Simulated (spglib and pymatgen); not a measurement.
K2ZnI4 structure problem

Space group P2₁/m (No. 11); a = 7.840 Å, b = 8.218 Å, c = 9.684 Å, α = γ = 90.00°, β = 108.29°

```tsv
atom	site	symmetry	x	y	z
K	2e	m	0.2158	0.2500	0.5518
K	2e	m	0.2610	0.2500	0.0668
Zn	2e	m	0.2214	0.7500	0.2999
I	2e	m	0.5977	0.2500	0.4233
I	4f	1	0.0029	0.0008	0.2401
I	2e	m	0.4196	0.7500	0.1274
```

Question: List the spots of the zero-order Laue zone for the beam along [210].

Answer: one of each Friedel pair, out to 0.60 1/Å (kinematic intensities, thin crystal, no double diffraction; above 0.5 % of the strongest):

```json
[
 {"hkl": "001", "g (1/Å)": "0.109", "d (Å)": "9.195", "I (%)": "0.9"},
 {"hkl": "002", "g (1/Å)": "0.218", "d (Å)": "4.597", "I (%)": "11"},
 {"hkl": "1 -2 0", "g (1/Å)": "0.278", "d (Å)": "3.597", "I (%)": "100"},
 {"hkl": "1 -2 -1", "g (1/Å)": "0.283", "d (Å)": "3.537", "I (%)": "1.4"},
 {"hkl": "1 -2 1", "g (1/Å)": "0.313", "d (Å)": "3.190", "I (%)": "4.1"},
 {"hkl": "1 -2 -2", "g (1/Å)": "0.326", "d (Å)": "3.068", "I (%)": "55"},
 {"hkl": "003", "g (1/Å)": "0.326", "d (Å)": "3.065", "I (%)": "5.9"},
 {"hkl": "1 -2 -3", "g (1/Å)": "0.395", "d (Å)": "2.530", "I (%)": "2.4"},
 {"hkl": "004", "g (1/Å)": "0.435", "d (Å)": "2.299", "I (%)": "3.1"},
 {"hkl": "1 -2 3", "g (1/Å)": "0.460", "d (Å)": "2.176", "I (%)": "10.0"},
 {"hkl": "1 -2 -4", "g (1/Å)": "0.479", "d (Å)": "2.086", "I (%)": "5.9"},
 {"hkl": "1 -2 4", "g (1/Å)": "0.551", "d (Å)": "1.816", "I (%)": "20"},
 {"hkl": "2 -4 0", "g (1/Å)": "0.556", "d (Å)": "1.799", "I (%)": "5.4"},
 {"hkl": "2 -4 -2", "g (1/Å)": "0.565", "d (Å)": "1.769", "I (%)": "36"},
 {"hkl": "1 -2 -5", "g (1/Å)": "0.572", "d (Å)": "1.748", "I (%)": "6.3"},
 {"hkl": "2 -4 -3", "g (1/Å)": "0.600", "d (Å)": "1.665", "I (%)": "3.3"}
]
```

The structure is the DFT-relaxed one (GGA, GGA+U or r2SCAN) of Materials Project entry mp-1211403. Worked out with spglib and pymatgen to 0.01 Å.
